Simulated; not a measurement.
# What CsBaSi (built on the sites of a database entry of BaLiSi) distorts into, part 2 of 3

Wanted: the energy along a soft mode of CsBaSi (built on the sites of a database entry of BaLiSi) and the structure at the end.

DFT PBEsol, scalar-relativistic, plane waves, PAW.

So far, highest frequency on the path or at a solved wavevector (cm⁻¹): step 2 (the dispersion) 186. Also lowest frequency on the path (cm⁻¹): step 2 -188.

The structure was built from a prototype and need not be the compound's stable phase.

## Step 5: Energy along the mode, all amplitudes (two of the runs are shown above)

An imaginary frequency means negative curvature, so the energy should fall and then rise again as anharmonic terms take over.

This step gave:

```yaml
depth_at_the_lowest_point_sampled: 120.7 meV/atom
largest_atomic_shift_at_that_point: 0.6 Å
```

The energy from the parent by largest atomic shift:

| largest atomic shift (Å) | energy from the parent (meV/atom) |
| --- | --- |
| 0.000 | 0 |
| 0.040 | -1.06 |
| 0.080 | -3.93 |
| 0.140 | -11.3 |
| 0.220 | -27.2 |
| 0.320 | -54.9 |
| 0.450 | -94.0 |
| 0.600 | -121 |

Displacement at unit largest shift by atom:

| atom | x (Å) | y (Å) | z (Å) | size |
| --- | --- | --- | --- | --- |
| Ba1 | 0.00 | 0.00 | 0.00 | 0.00 |
| Ba2 | 0.00 | 0.00 | 0.00 | 0.00 |
| Cs3 | 0.00 | 0.00 | 0.00 | 0.00 |
| Cs4 | 0.00 | 0.00 | 0.00 | 0.00 |
| Si5 | 0.00 | 0.00 | -1.00 | 1.00 |
| Si6 | 0.00 | 0.00 | 1.00 | 1.00 |

The lowest of the steps tried is the last one, at 0.6 Å, 121 meV/atom below the parent; the bottom of the well need not coincide with a step.

## Step 6: Relaxation from the frozen mode

Starting from the lowest point found, all atoms and the cell are let go, so that strain and other modes of the same symmetry can join in.

File input.yaml:

```yaml
crystal:
  lattice:
    - [2.9075113845, 5.0359574417, 0.0]
    - [-2.9075113846, 5.0359574416, 0.0]
    - [0.0, 0.0, 7.1994667395]
  atoms:
    - { symbol: Ba, position: [0.6666666667, 0.6666666667, 0.0] }
    - { symbol: Ba, position: [0.6666666667, 0.6666666667, 0.5] }
    - { symbol: Cs, position: [0.0, 0.0, 0.2499215689] }
    - { symbol: Cs, position: [0.0, 0.0, 0.7500784311] }
    - { symbol: Si, position: [0.3333333333, 0.3333333333, 0.1666604942] }
    - { symbol: Si, position: [0.3333333333, 0.3333333333, 0.8333395058] }
kpoints:
  mp_grid: { grid: [6, 6, 4] }
hamiltonian:
  xc: pbesol
scf:
  occupations: { method: methfessel_paxton, width: 0.15 }
output:
  forces: true
  stress: true
  eigenvalues: true
relax:
  adjacent_minimum: "off"
  f_tol: 0.002
  max_steps: 120
  cell: { stress_tol: 0.03 }
```

The run is started by

```console
$ dft run input.yaml --threads 8 --pin off --max-ram 14336MiB --backend cpu --events-out ev --progress --plain --runs-dir out
```

Numbers of over 12 decimals in the logs are rounded to 6 here.

Output:

```text
[...]
Crystal: 6 atoms, lattice volume = 210.831 Å³
Basis set: ecut = 420 eV, 4129 PW (Γ), exchange–correlation on 80×80×100 points (8 copies of the dense FFT grid, shifted against one another)
Bands: 29, of which v1, the nominal top of the filled ones, is band 23 counted from 1 (22 counted from 0)
Symmetry: 12 space group operations
[...]
k-points: 21 of 144 (time reversal used)
[...]
SCF iter   1: F=—  HF=-24138.646394 eV  |F-HF|=—  |Δ(HF+E_count)|=         —  Δρ=4.23e-3  dr2=1.42e-1  ethr=1.77e-3  ⟨swp⟩=10.5  Hψ=3687  notcnv=0
[...]
SCF iter   8: F=-24138.619037 eV  HF=-24138.619037 eV  |F-HF|=3.57e-9  |Δ(HF+E_count)|=   7.85e-9  S|Δr|=    0.00e0  Δρ=1.41e-6  dr2=1.17e-8  ethr=2.17e-10  ⟨swp⟩=8.7  Hψ=2903  notcnv=0
SCF 1 converged in 8 iterations: F = -24138.619037 eV  dr2 = 1.17e-8
[...]
relax step   1: F+E_penalty+E_count = -24138.61903684 eV  Δ(F+E_penalty+E_count) = +0.000e0 eV  max|allowed force component| = 7.514e-2 eV/Å  Δτ_max = 0.0000 Å  P = +0.342 GPa  Ω = 210.831 Å³  (8 SCF iters, dr2 threshold 1.00e-7 eV, accepted)
Crystal: 6 atoms, lattice volume = 213.279 Å³
Basis set: ecut = 420 eV, 4189 PW (Γ), exchange–correlation on 80×80×100 points (8 copies of the dense FFT grid, shifted against one another)
[...]
iter 1 solved again at ethr=1.66e-5 eV; its pass at ethr=3.10e-3 eV (dr2=7.61e-3 eV) is discarded
[...]
SCF iter   6: F=-24138.668356 eV  HF=-24138.668356 eV  |F-HF|=8.72e-9  |Δ(HF+E_count)|=   5.89e-8  S|Δr|=    0.00e0  Δρ=3.44e-6  dr2=6.91e-8  ethr=1.30e-9  ⟨swp⟩=7.9  Hψ=3058  notcnv=0
SCF 2 converged in 6 iterations: F = -24138.668356 eV  dr2 = 6.91e-8
[...]
relax step   2: F+E_penalty+E_count = -24138.66835633 eV  Δ(F+E_penalty+E_count) = -4.932e-2 eV  max|allowed force component| = 6.544e-2 eV/Å  Δτ_max = 0.0297 Å  P = +0.218 GPa  Ω = 213.279 Å³  energy of the carried Pulay correction = -8.310e-5 eV  (6 SCF iters, dr2 threshold 6.00e-7 eV, accepted)
Crystal: 6 atoms, lattice volume = 216.156 Å³
Basis set: ecut = 420 eV, 4225 PW (Γ), exchange–correlation on 80×80×100 points (8 copies of the dense FFT grid, shifted against one another)
[...]
SCF iter   6: F=-24138.688836 eV  HF=-24138.688836 eV  |F-HF|=6.22e-9  |Δ(HF+E_count)|=   2.78e-7  S|Δr|=    0.00e0  Δρ=4.74e-6  dr2=1.02e-7  ethr=1.30e-9  ⟨swp⟩=9.4  Hψ=3657  notcnv=0
SCF 3 converged in 6 iterations: F = -24138.688836 eV  dr2 = 1.02e-7
[...]
relax step   3: F+E_penalty+E_count = -24138.68883639 eV  Δ(F+E_penalty+E_count) = -2.048e-2 eV  max|allowed force component| = 3.616e-2 eV/Å  Δτ_max = 0.0384 Å  P = +0.054 GPa  Ω = 216.156 Å³  energy of the carried Pulay correction = -1.795e-4 eV  (6 SCF iters, dr2 threshold 6.00e-7 eV, accepted)
[...]
relax step   4: F+E_penalty+E_count = -24138.69273507 eV  Δ(F+E_penalty+E_count) = -3.899e-3 eV  max|allowed force component| = 1.072e-2 eV/Å  Δτ_max = 0.0190 Å  P = +0.017 GPa  Ω = 217.613 Å³  energy of the carried Pulay correction = -2.279e-4 eV  (6 SCF iters, dr2 threshold 1.40e-7 eV, accepted)
[...]
relax step   5: F+E_penalty+E_count = -24138.69314279 eV  Δ(F+E_penalty+E_count) = -4.077e-4 eV  max|allowed force component| = 1.039e-2 eV/Å  Δτ_max = 0.0160 Å  P = -0.032 GPa  Ω = 218.242 Å³  energy of the carried Pulay correction = -2.487e-4 eV  (6 SCF iters, dr2 threshold 1.40e-8 eV, accepted)
[...]
relax step   6: F+E_penalty+E_count = -24138.69318892 eV  Δ(F+E_penalty+E_count) = -4.613e-5 eV  max|allowed force component| = 1.239e-3 eV/Å  Δτ_max = 0.0020 Å  P = -0.003 GPa  Ω = 218.038 Å³  energy of the carried Pulay correction = -2.419e-4 eV  (5 SCF iters, dr2 threshold 6.74e-9 eV, accepted)
Basis set: ecut = 420 eV, 4249 PW (Γ), exchange–correlation on 80×80×108 points (8 copies of the dense FFT grid, shifted against one another)
[...]
SCF iter   6: F=-24138.694080 eV  HF=-24138.694080 eV  |F-HF|=1.46e-11  |Δ(HF+E_count)|=  7.28e-12  S|Δr|=    0.00e0  Δρ=2.00e-8  dr2=1.96e-12  ethr=1.00e-12  ⟨swp⟩=6.9  Hψ=2942  notcnv=0
SCF 7 converged in 6 iterations: F = -24138.694080 eV  dr2 = 1.96e-12
relax step   7: F+E_penalty+E_count = -24138.69407956 eV  Δ(F+E_penalty+E_count) = -8.906e-4 eV  max|allowed force component| = 9.950e-4 eV/Å  Δτ_max = 0.0000 Å  P = +0.003 GPa  Ω = 218.038 Å³  stress off target by 1.42e-2 GPa  SCF on the basis re-selected at this cell (its energy is not comparable with the rows above)  (6 SCF iters)
basis re-selected at this cell: Δ(F+E_penalty+E_count) = -8.906e-4 eV, ΔP = +0.007 GPa vs the last step (what re-selecting the basis moved, of the pressure what is left beyond the Pulay correction that the steps carried, after the strain that the cell walked since its last selection, with what the two solves' SCF thresholds leave and, on support functions, any second-order correction that the steps lacked; it is no measure of the basis error at this ecutwfc). The dense FFT grid was sized anew with the basis: this SCF ran on 40×40×54 points, the steps before it on 40×40×50, so part of this shift can come from that change (see relax.cell in the input reference). [rest of the remark cut]
SCF converged after 6 iterations
[...]
Free energy (F): -24138.694080 eV
[...]
Internal energy: -24138.677070 eV  (E = F + TS)
E sigma→0 (E₀):  -24138.689827 eV
Entropy (-TS):   -0.017009 eV (-2.835 meV/atom)
Fermi energy:    8.060598 eV
[...]
--- Forces (eV/Å), atoms counted from 1 ---
  atom   1  Ba    -0.00000000     0.00000000     0.00000000
  atom   2  Ba     0.00000000    -0.00000000     0.00000000
  atom   3  Cs     0.00000000    -0.00000000     0.00099495
  atom   4  Cs     0.00000000    -0.00000000    -0.00099495
  atom   5  Si    -0.00000000     0.00000000    -0.00003257
  atom   6  Si    -0.00000000     0.00000000     0.00003257
  max |Σ_I F_I| component: 9.89e-17 eV/Å
--- Stress (GPa, compression-positive) ---
       -0.002107      -0.000000      -0.000000
       -0.000000      -0.002107       0.000000
        0.000000       0.000000       0.014152
  P = ⅓ Tr σ = 0.0033 GPa (0.033 kbar)
--- Band table (eV; the first three rows and the last of 21) ---
  k-point 0: bands = [... 19 lower, 6.1628, 6.1628, 7.0583, 7.0583, 7.7610, 8.2249, 8.2249, 8.5818, ... 2 higher]
  k-point 1: bands = [... 19 lower, 6.1096, 6.1096, 7.2132, 7.2132, 8.1220, 8.4057, 8.4057, 8.8675, ... 2 higher]
  k-point 2: bands = [... 19 lower, 6.0699, 6.5098, 7.3496, 7.3496, 8.2401, 8.8828, 8.8828, 9.1753, ... 2 higher]
  k-point 20: bands = [... 19 lower, 6.6045, 6.7925, 7.3902, 8.3000, 8.5684, 8.8712, 9.3385, 9.5758, ... 2 higher]
--- Relaxed structure (6 steps of the walk, 6 accepted, 1 SCFs on fresh bases) ---
  F+E_penalty+E_count = -24138.69407956 eV   max|allowed force component| = 9.950e-4 eV/Å   (the final SCF, on the basis selected at the relaxed cell)
  cell:  # Å, volume = 218.0382 Å³
    - [2.859230, 4.952332, -2.8407482613081113e-18]
    - [-2.859230, 4.952332, 2.8407482614415763e-18]
    - [-7.034150487488575e-18, 0, 7.699167]
  atoms:
    - { symbol: Ba, position: [0.666667, 0.666667, 0] }
    - { symbol: Ba, position: [0.666667, 0.666667, 0.500000] }
    - { symbol: Cs, position: [-2.665524917437011e-19, 2.6655249174787545e-19, 0.261557] }
    - { symbol: Cs, position: [2.6655249174370056e-19, -2.665524917478753e-19, 0.738443] }
    - { symbol: Si, position: [0.333333, 0.333333, 0.154772] }
    - { symbol: Si, position: [0.333333, 0.333333, 0.845228] }
```

The job ended after 13 s (8 threads of Arm Neoverse V2, shared host; peak memory 0.77 GiB).

The steps of the relaxation:

| step | energy less that of the first step (eV) | largest force component (eV/Å) | pressure (GPa) | volume (Å³) |
| --- | --- | --- | --- | --- |
| 1 | 0.0000 | 0.0751 | 0.34 | 210.83 |
| 2 | -0.0493 | 0.0654 | 0.22 | 213.28 |
| 3 | -0.0698 | 0.0362 | 0.05 | 216.16 |
| 4 | -0.0737 | 0.0107 | 0.02 | 217.61 |
| 5 | -0.0741 | 0.0104 | -0.03 | 218.24 |
| 6 | -0.0742 | 0.0012 | 0.00 | 218.04 |
| 7* | -0.0750 | 0.0010 | 0.00 | 218.04 |

Relaxation steps marked * repeat the geometry before them on a plane-wave basis chosen anew for their cell, so energy and pressure can jump there.

The run keeps the 12 symmetry operations that it works with, so distortions that break them were not tested.

| conventional cell, symmetrised | before | after | change |
| --- | --- | --- | --- |
| a (Å) | 5.815 | 5.718 | -1.7 % |
| b (Å) | 5.815 | 5.718 | -1.7 % |
| c (Å) | 7.199 | 7.699 | +6.9 % |
| volume (Å³/atom) | 35.14 | 36.34 | +3.4 % |

The atoms that moved most (Å, as changes of fractional coordinates times the final cell):

| atom | dx | dy | dz | length |
| --- | --- | --- | --- | --- |
| Si6 | 0.000 | 0.000 | 0.092 | 0.092 |
| Si5 | 0.000 | 0.000 | -0.092 | 0.092 |
| Cs3 | 0.000 | 0.000 | 0.090 | 0.090 |
| Cs4 | 0.000 | 0.000 | -0.090 | 0.090 |

Final coordinates:

```cif
data_structure
_symmetry_space_group_name_H-M 'P 1'
_symmetry_Int_Tables_number 1
_cell_length_a 5.7185
_cell_length_b 5.7185
_cell_length_c 7.6992
_cell_angle_alpha 90.000
_cell_angle_beta 90.000
_cell_angle_gamma 60.000
_cell_volume 218.04
loop_
_atom_site_label
_atom_site_type_symbol
_atom_site_fract_x
_atom_site_fract_y
_atom_site_fract_z
_atom_site_occupancy
Ba1 Ba 0.66667 0.66667 0.00000 1
Ba2 Ba 0.66667 0.66667 0.50000 1
Cs3 Cs 0.00000 0.00000 0.26156 1
Cs4 Cs 0.00000 0.00000 0.73844 1
Si5 Si 0.33333 0.33333 0.15477 1
Si6 Si 0.33333 0.33333 0.84523 1
```

Numbers from this step:

* pressure: 0.003312 GPa
* volume per atom: 36.34 Å³

The distorted start has space group P-6m2; the relaxation ends in P-6m2.

## Step 7: The new phase in its own primitive cell

The relaxed structure is symmetrised, reduced to its primitive cell and relaxed tightly, as its phonons need.

input.yaml, the sections that differ from step 6:

```yaml
crystal:
  lattice:
    - [5.7184600471, 0.0, 0.0]
    - [-2.8592300236, 4.9523316713, 0.0]
    - [0.0, 0.0, 7.6991671401]
  atoms:
    - { symbol: Ba, position: [0.3333333333, 0.6666666667, 0.0] }
    - { symbol: Ba, position: [0.3333333333, 0.6666666667, 0.5] }
    - { symbol: Cs, position: [0.0, 0.0, 0.2615567958] }
    - { symbol: Cs, position: [0.0, 0.0, 0.7384432042] }
    - { symbol: Si, position: [0.6666666667, 0.3333333333, 0.1547719652] }
    - { symbol: Si, position: [0.6666666667, 0.3333333333, 0.8452280348] }
relax:
  adjacent_minimum: "off"
  f_tol: 0.001
  max_steps: 60
  cell: { stress_tol: 0.01 }
# kpoints, hamiltonian, scf, output: as in step 6
```

Output:

```text
[...]
Crystal: 6 atoms, lattice volume = 218.038 Å³
Basis set: ecut = 420 eV, 4249 PW (Γ), exchange–correlation on 80×80×108 points (8 copies of the dense FFT grid, shifted against one another)
Bands: 29, of which v1, the nominal top of the filled ones, is band 23 counted from 1 (22 counted from 0)
Symmetry: 12 space group operations
[...]
cell:  # Å, volume = 218.1266 Å³
    - [5.716635, 2.8858240407879525e-11, 0.0]
    - [-2.858318, 4.950751, 0.0]
    - [0.0, 0.0, 7.707206]
  atoms:
    - { symbol: Ba, position: [0.333333, 0.666667, 0] }
    - { symbol: Ba, position: [0.333333, 0.666667, 0.5] }
    - { symbol: Cs, position: [0, 0, 0.261840] }
    - { symbol: Cs, position: [0, 0, 0.738160] }
    - { symbol: Si, position: [0.666667, 0.333333, 0.154601] }
    - { symbol: Si, position: [0.666667, 0.333333, 0.845399] }
[key lines of the parts left out:]
SCF converged after 5 iterations
Free energy (F): -24138.694090 eV
Fermi energy:    8.053758 eV
P = ⅓ Tr σ = -0.0007 GPa (-0.007 kbar)
```

Wall time 9.1 s (8 threads); peak memory 0.77 GiB; 67 s of CPU time.

The steps of the relaxation:

| step | energy less that of the first step (eV) | largest force component (eV/Å) | pressure (GPa) | volume (Å³) |
| --- | --- | --- | --- | --- |
| 1 | 0.0000 | 0.0010 | 0.00 | 218.04 |
| 2 | 0.0000 | 0.0010 | 0.00 | 218.06 |
| 3 | 0.0000 | 0.0016 | 0.00 | 218.13 |
| 4 | 0.0000 | 0.0007 | 0.00 | 218.13 |
| 5* | 0.0000 | 0.0007 | 0.00 | 218.13 |

Relaxation steps marked * repeat the geometry before them on a plane-wave basis chosen anew for their cell, so energy and pressure can jump there.

The run keeps the 12 symmetry operations that it works with, so distortions that break them were not tested.

| conventional cell, symmetrised | before | after | change |
| --- | --- | --- | --- |
| a (Å) | 5.718 | 5.717 | -0.0 % |
| b (Å) | 5.718 | 5.717 | -0.0 % |
| c (Å) | 7.699 | 7.707 | +0.1 % |
| volume (Å³/atom) | 36.34 | 36.35 | +0.0 % |

The relaxed structure:

```xyz
6
Lattice="5.7166 0.0000 0.0000 -2.8583 4.9508 0.0000 0.0000 0.0000 7.7072" Properties=species:S:1:pos:R:3 pbc="T T T"
Ba    0.0000    3.3005    0.0000
Ba    0.0000    3.3005    3.8536
Cs    0.0000    0.0000    2.0181
Cs    0.0000    0.0000    5.6892
Si    2.8583    1.6503    1.1915
Si    2.8583    1.6503    6.5157
```

Numbers from this step:

| Property | Result |
| --- | --- |
| pressure | -6.67e-4 GPa |
| volume per atom | 36.35 Å³ |

The largest force component left is 0.75 meV/Å and the pressure is -0.001 GPa, within the tolerances set. The cell now holds 36.35 Å³/atom.

(Continued in part 3 of 3.)

[Logs are printed without paths, hosts, clocks, repeated set-up lines and the standing remarks that a program may print on its own settings, such as how far it seeks lower states.]

[Hosts, paths, dates, database ids (printed as entryN), source tags and the programs' standing remarks are cut or masked in the printed files.]
